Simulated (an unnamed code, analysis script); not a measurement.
**Integrating the holding field of a free-standing triangular Ru monolayer, spacing 3.288 Å**

For a free-standing triangular Ru monolayer, spacing 3.288 Å, rebuild E(M) from the holding fields alone, and find where a free run should settle.

Method: PBE, PAW set soft_1, in the unnamed code.

**1. Starting point**

The cell holds 1 atom: 1 Ru. Cell: a = 3.288 Å, b = 3.288 Å, c = 14.000 Å, α = 90.0°, β = 90.0°, γ = 120.0°. An idealised lattice of chosen spacing, in vacuum. Vacuum lies along c.

**2. One of the runs**

Contents of input.yaml:

```yaml
crystal:
  lattice:
    - [3.288, 0.0, 0.0]
    - [-1.644, 2.847492, 0.0]
    - [0.0, 0.0, 14.0]
  atoms:
    - { symbol: Ru, position: [0.0, 0.0, 0.5], spin: 0.227 }
magnetization:
  spin_polarized: true
  initial_magnetization: 0.227
  spin_locking: { lock_magnetization: hard }
kpoints:
  mp_grid: { grid: [19, 19, 1] }
hamiltonian:
  xc: pbe
  pseudopotentials: { kind: paw, paw: { folder: soft_1 } }
scf:
  occupations: { method: fermi_dirac, width: 0.1 }
  max_iter: 120
  convergence: { dr2_threshold: 1.0e-08 }
  lower_state_search: "off"
basis:
  ecutwfc: 420.0
```

On the command line:

```sh
$ dft run input.yaml --threads 1 --pin off --max-ram 2560MiB --backend cpu --events-out ev --progress --plain --runs-dir out
```

Numbers of over 12 decimals in the logs are rounded to 6 here.

Log:

```text
Engine: dft, aarch64-unknown-linux-gnu
Pseudopotentials: kind: paw
Pseudopotential: Ru, paw, valence charge 16, recommended cutoff 420 eV (normal), soft_1/Ru.paw
Functional definition: PBE
  parameter kappa = 0.804
  parameter beta = 0.066725
  exchange = pbe_x(kappa = kappa, mu = beta*pi^2/3)
  correlation = pbe_c(beta = beta)
Crystal: 1 atoms, lattice volume = 131.076 Å³
[...]
E_nonlocal   = 420.553472
  E_hartree    = 2789.166985
  E_xc         = -162.338366
  E_vxc        = -204.394938  (∫ρ·V_xc dr)
  E_paw        = -3503.898228  (= ΣΔE_a)
  E_vpaw       = -289.688757  (= ΣTr[D̂ρ^β])
  E_aug_tail   = 0.000666  (compensation charges beyond the density's cutoff)
  E_ewald      = 524.265855
  E_smearing   = -0.242597  (= −TS)
  E_closure    = 0.000000  (closes the sum)
  Σ components = -5873.917395   (vs F -5873.917395, Δ=0.00e0)
[key lines of the parts left out:]
SCF converged after 15 iterations
Magnetization: 0.2270 μB (8.1135 up, 7.8865 down)
Free energy (F): -5873.917395 eV
Fermi energy:    -2.286305 (↑ -2.349268, ↓ -2.223342) eV
```

Elapsed: 7 s, on 1 thread of Arm Neoverse V2, shared host; peak memory 0.37 GiB.

**3. The table**

The runs differ in the fixed total moment M alone. Energies count from a run without spin. The field is B = (E_F↑ − E_F↓)/2μB.

| M (μB a cell) | E (meV a cell) | B (T) |
| --- | --- | --- |
| 0.227 | -7.19 | -1088 |
| 0.455 | -120.30 | -1016 |
| 0.682 | -140.07 | -2039 |
| 0.909 | -174.64 | -3230 |
| 1.136 | -224.57 | -4334 |
| 1.364 | ? | -5126 |
| 1.591 | -357.53 | -5458 |
| 1.818 | -428.62 | -5284 |
| 2.045 | -494.54 | -4692 |
| 2.273 | -551.29 | -3898 |
| 2.5 | -596.63 | -2932 |

Wanted: E at M = 1.364 μB.

**4. The relation**

Moving δN electrons from the down to the up channel costs (E_F↑ − E_F↓) δN and raises M by 2 μB δN, so dE/dM = (E_F↑ − E_F↓)/2μB = B, and one tesla is 0.05788 meV per μB. Between neighbours the trapezoid rule gives ΔE ≈ ½ (B₁ + B₂) ΔM × 0.05788:

| from M | to M | ΔE by the rule (meV) | ΔE of the runs (meV) |
| --- | --- | --- | --- |
| 0.227 | 0.455 | -13.88 | -113.11 |
| 0.455 | 0.682 | -20.07 | -19.77 |
| 0.682 | 0.909 | -34.62 | -34.57 |
| 0.909 | 1.136 | -49.70 | -49.93 |
| 1.136 | 1.364 | -62.43 | ? |
| 1.364 | 1.591 | -69.53 | ? |
| 1.591 | 1.818 | -70.57 | -71.10 |
| 1.818 | 2.045 | -65.54 | -65.91 |
| 2.045 | 2.273 | -56.69 | -56.76 |
| 2.273 | 2.5 | -44.88 | -45.34 |

So E(1.364) ≈ -224.57 + ½ × (-4334 + -5126) × 0.228 × 0.05788 = -287.0 meV.

**5. Outcome**

| Quantity | Value |
| --- | --- |
| predicted energy | -287 meV |
| computed energy | -287 meV |

In words: The rule predicts -287.0 meV, and the run gave -287.4 meV; the trapezoid rule takes B as linear between the points. The field is negative throughout, so the minimum lies beyond the range; a free run settled at 2.83 μB. Among the visible rows the rule misses from 0.227 to 0.455 μB: there B bends sharply or the runs change branch. Only parallel starts were used; spin–orbit coupling and spin fluctuations are left out. Energies are free energies at a smearing of 0.1 eV, and with partly filled levels differences shift, at times strongly, as the smearing goes to zero. The cell was taken as built, with atoms unrelaxed. In doubt: the program's search for lower states was switched off, so a lower magnetic state than those reached may exist.

[Logs and program files are shortened in this print: banners, set-up blocks, solver, clock and traceback lines can be left out without a mark of their own.]

[Logs are printed without paths, hosts, clocks, repeated set-up lines and the standing remarks that a program may print on its own settings, such as how far it seeks lower states.]

[Hosts, paths, dates, database ids (printed as entryN), source tags and the programs' standing remarks are cut or masked in the printed files.]
